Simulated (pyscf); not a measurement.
Thermochemistry of product channels of InH [singlet] + ammonia (NH₃) on the singlet surface, in kcal/mol, from ωB97M-D3(BJ)/def2-TZVP energies (ideal gas, 1 atm, RRHO with modes under 100 cm⁻¹ raised to 100, one conformer, R ln 2 for rigid chiral ones). PySCF, gas phase, ωB97X-D3(BJ)/def2-SVP geometries.

```json
[
 {"products": "HN=InH + hydrogen (H₂)", "ΔE": "+57.1", "ΔH(298 K)": "+51.3", "ΔG(600 K)": "+52.2", "ΔG(1200 K)": "+51.1"},
 {"products": "H₂N–In [singlet] + hydrogen (H₂)", "ΔE": "-6.3", "ΔH(298 K)": "-8.9", "ΔG(600 K)": "-8.0", "ΔG(1200 K)": "-8.7"}
]
```

These are energies of the channels, which say nothing of barriers. Elements past Kr carry the def2 core potentials, without spin-orbit coupling.
